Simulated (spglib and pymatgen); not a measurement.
# Ba$_{8}$Bi$_{4}$H$_{2}$O in I4/mmm

Space group I4/mmm (No. 139); a = b = 5.3124 Å, c = 38.7044 Å, α = β = γ = 90.00°

```
atom  site  symmetry       x       y       z
----  ----  --------  ------  ------  ------
Ba      4c      mmm.  0.0000  0.5000  0.0000
Ba      4e       4mm  0.0000  0.0000  0.0843
Ba      4e       4mm  0.0000  0.0000  0.3399
Ba      4d      -4m2  0.0000  0.5000  0.2500
Bi      4e       4mm  0.0000  0.0000  0.4325
Bi      4e       4mm  0.0000  0.0000  0.1796
H       4e       4mm  0.0000  0.0000  0.2709
O       2a     4/mmm  0.0000  0.0000  0.0000
```

**Question.** Generate every atomic position in the conventional cell.

**Answer.** 30 atoms, in fractional coordinates:

| atom | x | y | z |
|---|---|---|---|
| Ba | 0.0000 | 0.5000 | 0.0000 |
| Ba | 0.0000 | 0.5000 | 0.5000 |
| Ba | 0.5000 | 0.0000 | 0.0000 |
| Ba | 0.5000 | 0.0000 | 0.5000 |
| Ba | 0.0000 | 0.0000 | 0.0843 |
| Ba | 0.0000 | 0.0000 | 0.9157 |
| Ba | 0.5000 | 0.5000 | 0.4157 |
| Ba | 0.5000 | 0.5000 | 0.5843 |
| Ba | 0.0000 | 0.0000 | 0.3399 |
| Ba | 0.0000 | 0.0000 | 0.6601 |
| Ba | 0.5000 | 0.5000 | 0.1601 |
| Ba | 0.5000 | 0.5000 | 0.8399 |
| Ba | 0.0000 | 0.5000 | 0.2500 |
| Ba | 0.0000 | 0.5000 | 0.7500 |
| Ba | 0.5000 | 0.0000 | 0.2500 |
| Ba | 0.5000 | 0.0000 | 0.7500 |
| Bi | 0.0000 | 0.0000 | 0.4325 |
| Bi | 0.0000 | 0.0000 | 0.5675 |
| Bi | 0.5000 | 0.5000 | 0.0675 |
| Bi | 0.5000 | 0.5000 | 0.9325 |
| Bi | 0.0000 | 0.0000 | 0.1796 |
| Bi | 0.0000 | 0.0000 | 0.8204 |
| Bi | 0.5000 | 0.5000 | 0.3204 |
| Bi | 0.5000 | 0.5000 | 0.6796 |
| H | 0.0000 | 0.0000 | 0.2709 |
| H | 0.0000 | 0.0000 | 0.7291 |
| H | 0.5000 | 0.5000 | 0.2291 |
| H | 0.5000 | 0.5000 | 0.7709 |
| O | 0.0000 | 0.0000 | 0.0000 |
| O | 0.5000 | 0.5000 | 0.5000 |

Structure: Materials Project mp-865213, relaxed with DFT. (spglib and pymatgen; tolerance 0.01 Å.)
